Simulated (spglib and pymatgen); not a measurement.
```yaml
crystal:
  lattice:
    - [7.80292, 0.00000, 0.00000]
    - [-3.90146, 6.75753, 0.00000]
    - [0.00000, 0.00000, 3.62744]
  atoms:
    - { symbol: Zr, position: [0.23880, 0.00000, 0.50000] }
    - { symbol: Zr, position: [0.76120, 0.76120, 0.50000] }
    - { symbol: Zr, position: [0.00000, 0.23880, 0.50000] }
    - { symbol: Zr, position: [0.59735, 0.00000, 0.00000] }
    - { symbol: Zr, position: [0.40265, 0.40265, 0.00000] }
    - { symbol: Zr, position: [0.00000, 0.59735, 0.00000] }
    - { symbol: Co, position: [0.00000, 0.00000, 0.00000] }
    - { symbol: Sb, position: [0.33333, 0.66667, 0.50000] }
    - { symbol: Sb, position: [0.66667, 0.33333, 0.50000] }
```

Write the same structure as an XYZ file.


```xyz
9
Lattice="7.8029 0.0000 0.0000 -3.9015 6.7575 0.0000 0.0000 0.0000 3.6274" Properties=species:S:1:pos:R:3 pbc="T T T"
Zr     1.8633     0.0000     1.8137
Zr     2.9698     5.1438     1.8137
Zr    -0.9317     1.6137     1.8137
Zr     4.6611     0.0000     0.0000
Zr     1.5709     2.7209     0.0000
Zr    -2.3305     4.0366     0.0000
Co     0.0000     0.0000     0.0000
Sb     0.0000     4.5050     1.8137
Sb     3.9015     2.2525     1.8137
```

Coordinates from mp-1205892 of the Materials Project (computed, not measured). By spglib and pymatgen, symprec 0.01 Å.
